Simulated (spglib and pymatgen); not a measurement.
The cell below is in an arbitrary setting: basis, origin, orientation and order of atoms are not standard.

```yaml
crystal:
  lattice:
    - [-4.20388, -0.91617, -3.11146]
    - [1.93643, -9.81499, -1.63713]
    - [2.76352, -9.10821, 3.55994]
  atoms:
    - { symbol: Cl, position: [0.32812, 0.93332, 0.68146] }
    - { symbol: Cl, position: [0.55504, 0.16024, 0.26356] }
    - { symbol: O, position: [0.60931, 0.21451, 0.74334] }
    - { symbol: O, position: [0.79277, 0.39797, 0.86248] }
    - { symbol: O, position: [0.86502, 0.47022, 0.42773] }
    - { symbol: O, position: [0.01814, 0.62334, 0.51729] }
    - { symbol: O, position: [0.27385, 0.87905, 0.20168] }
    - { symbol: O, position: [0.09039, 0.69559, 0.08254] }
    - { symbol: Sm, position: [0.22142, 0.82662, 0.48695] }
    - { symbol: Sm, position: [0.66174, 0.26694, 0.45807] }
    - { symbol: Ti, position: [0.82124, 0.42644, 0.65907] }
    - { symbol: Ti, position: [0.06192, 0.66712, 0.28595] }
```

Q: Determine the space group and list the independent atoms.

A: Monoclinic, point group 2/m, Pearson symbol mS24; the primitive cell holds 12 atoms. Sites, in one of the equivalent choices of origin:

Space group C2/m (No. 12); a = 9.8477 Å, b = 3.9745 Å, c = 10.1622 Å, α = γ = 90.00°, β = 106.67°

```tsv
atom	site	symmetry	x	y	z
Sm	4i	m	0.2202	0.0000	0.2057
Ti	4i	m	0.3797	0.0000	0.5662
Cl	4i	m	0.3865	0.5000	0.0955
O	4i	m	0.1677	0.0000	0.4386
O	4i	m	0.1488	0.5000	0.2588
O	4i	m	0.4234	0.0000	0.3787
```

The structure is the DFT-relaxed one (GGA, GGA+U or r2SCAN) of Materials Project entry mp-555184. Worked out with spglib and pymatgen to 0.01 Å.
